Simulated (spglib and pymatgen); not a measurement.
Sr₂LuBiO₆ in P2₁/c

Space group P2₁/c (No. 14); a = 5.907 Å, b = 6.007 Å, c = 10.268 Å, α = γ = 90.00°, β = 125.02°

```
atom  site  symmetry       x       y       z
----  ----  --------  ------  ------  ------
Sr      4e         1  0.2401  0.4591  0.2498
Lu      2d        -1  0.5000  0.0000  0.5000
Bi      2a        -1  0.0000  0.0000  0.0000
O       4e         1  0.7564  0.2055  0.0457
O       4e         1  0.1565  0.2111  0.4536
O       4e         1  0.3333  0.0287  0.2465
```

Question: List all atoms of the conventional cell.

Answer: 20 atoms, in fractional coordinates:

```tsv
atom	x	y	z
Sr	0.2401	0.0409	0.7498
Sr	0.2401	0.4591	0.2498
Sr	0.7599	0.5409	0.7502
Sr	0.7599	0.9591	0.2502
Lu	0.5000	0.0000	0.5000
Lu	0.5000	0.5000	0.0000
Bi	0.0000	0.0000	0.0000
Bi	0.0000	0.5000	0.5000
O	0.2436	0.7055	0.4543
O	0.2436	0.7945	0.9543
O	0.7564	0.2055	0.0457
O	0.7564	0.2945	0.5457
O	0.1565	0.2111	0.4536
O	0.1565	0.2889	0.9536
O	0.8435	0.7111	0.0464
O	0.8435	0.7889	0.5464
O	0.3333	0.0287	0.2465
O	0.3333	0.4713	0.7465
O	0.6667	0.5287	0.2535
O	0.6667	0.9713	0.7535
```

Structure: Materials Project mp-23100, relaxed with DFT. Analysis: spglib and pymatgen, 0.01 Å.
